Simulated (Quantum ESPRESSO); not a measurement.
## Electric field gradients in Cs₂InBiI₆

```yaml
crystal:
  lattice:
    - [0.00000, 6.35454, 6.35454]
    - [6.35454, 0.00000, 6.35454]
    - [6.35454, 6.35454, 0.00000]
  atoms:
    - { symbol: Cs, position: [0.75000, 0.75000, 0.75000] }
    - { symbol: Cs, position: [0.25000, 0.25000, 0.25000] }
    - { symbol: In, position: [0.50000, 0.50000, 0.50000] }
    - { symbol: Bi, position: [0.00000, 0.00000, 0.00000] }
    - { symbol: I, position: [0.75596, 0.24404, 0.24404] }
    - { symbol: I, position: [0.24404, 0.75596, 0.75596] }
    - { symbol: I, position: [0.24404, 0.75596, 0.24404] }
    - { symbol: I, position: [0.75596, 0.24404, 0.75596] }
    - { symbol: I, position: [0.24404, 0.24404, 0.75596] }
    - { symbol: I, position: [0.75596, 0.75596, 0.24404] }
```
The geometry is a computed Materials Project entry, not a measured one. It is Cs2InBiI6 in Fm-3m; whether this form has been observed was not checked. Stability against distortions was not tested.

Convention: |Vzz| is the largest principal value, η_Q = (Vxx − Vyy)/Vzz, |C_Q| = |eQVzz/h|. Cores are frozen. I had no test against all-electron runs. Spin–orbit coupling is left out, a limit on I.

Quadrupole moments taken as inputs (sizes, barn, from the tables of PySCF and pymatgen): ¹³³Cs 0.00343, ¹¹⁵In 0.77, ²⁰⁹Bi 0.516, ¹²⁷I 0.696.

Question: What do the calculations give at each independent site (field gradients by the PAW reconstruction of the field gradient on a scalar-relativistic PBE ground state (a modified build of Quantum ESPRESSO, JTH datasets), 20 Ha, k-mesh 3×3×3 through Γ)?

Answer: 
```
site                         site symmetry  Vzz (10²¹ V/m²)   η_Q  ∣C_Q∣ (MHz)
---------------------------  -------------  ---------------  ----  -----------
Cs (atoms 1, 2)                       -43m                0     –    0 (¹³³Cs)
In (atom 3)                           m-3m                0     –    0 (¹¹⁵In)
Bi (atom 4)                           m-3m                0     –    0 (²⁰⁹Bi)
I (atoms 5, 6, 7, 8, 9, 10)            4mm            42.56  0.00   716 (¹²⁷I)
```
